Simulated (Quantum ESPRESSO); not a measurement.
Rb3ScBr6: field gradients at the nuclei

```
CELL_PARAMETERS angstrom
      0.00000     5.91078     5.91078
      5.91078     0.00000     5.91078
      5.91078     5.91078     0.00000
ATOMIC_POSITIONS crystal
  Rb 0.75000 0.75000 0.75000
  Rb 0.25000 0.25000 0.25000
  Rb 0.50000 0.50000 0.50000
  Sc 0.00000 0.00000 0.00000
  Br 0.77506 0.22494 0.22494
  Br 0.22494 0.77506 0.77506
  Br 0.22494 0.77506 0.22494
  Br 0.77506 0.22494 0.77506
  Br 0.22494 0.22494 0.77506
  Br 0.77506 0.77506 0.22494
```
The geometry is a computed Materials Project entry, not a measured one. It is Rb3ScBr6 in Fm-3m; whether this form has been observed was not checked. Stability against distortions was not tested. The run has no spin polarisation.

Principal values are ordered |Vxx| ≤ |Vyy| ≤ |Vzz|, η = (Vxx − Vyy)/Vzz, and C_Q = eQVzz/h is given by its size. Cores are frozen. Against all-electron runs on small test molecules, this scheme's |Vzz| missed by −5 % on Br. Static lattice: thermal averaging is not included.

Quadrupole moments taken as inputs (sizes, barn, from the tables of PySCF and pymatgen): ⁸⁵Rb 0.276, ⁴⁵Sc 0.22, ⁷⁹Br 0.313.

### Question
What do the calculations give at each independent site (field gradients by the PAW reconstruction of the field gradient on a scalar-relativistic PBE ground state (a modified build of Quantum ESPRESSO, JTH datasets), 20 Ha, k-mesh 4×4×4 through Γ)?

### Answer
```
site                          site symmetry  Vzz (a.u.)   η_Q  ∣C_Q∣ (MHz)
----------------------------  -------------  ----------  ----  -----------
Rb1 (atoms 1, 2)                       -43m           0     –     0 (⁸⁵Rb)
Rb2 (atom 3)                           m-3m           0     –     0 (⁸⁵Rb)
Sc (atom 4)                            m-3m           0     –     0 (⁴⁵Sc)
Br (atoms 5, 6, 7, 8, 9, 10)            4mm       1.130  0.00  83.1 (⁷⁹Br)
```
